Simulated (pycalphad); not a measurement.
All values are pycalphad results on the COST 507 light-alloy database (1999) (1 atm), not direct measurements. The data set is of 1999 and partly superseded. Phase fractions are per mole of atoms.

Task: Give the equilibrium state of Sn-21.5Al (at.%) at 400 K.

Result: BCT_A5, fraction 0.787, with 0.22 Al at.%; FCC_A1, fraction 0.213, with >99.99 Al at.%.

Task: Give the equilibrium state of Sn-21.5Al (at.%) at 640 K.

Result: 
```
T = 640.00 K, P = 101325 Pa, N = 1 mol of atoms
G = -35507 J/mol, H = 17012 J/mol, S = 82.06 J/(mol K)  (SER reference)
chemical potentials (J/mol): Sn -39236, Al -21891
phase             fraction      x(Sn)      x(Al)
LIQUID              0.8594     0.9134     0.0866
FCC_A1              0.1406   0.000355     0.9996
```

FCC_A1 is fcc; BCT_A5 is bct (Sn).
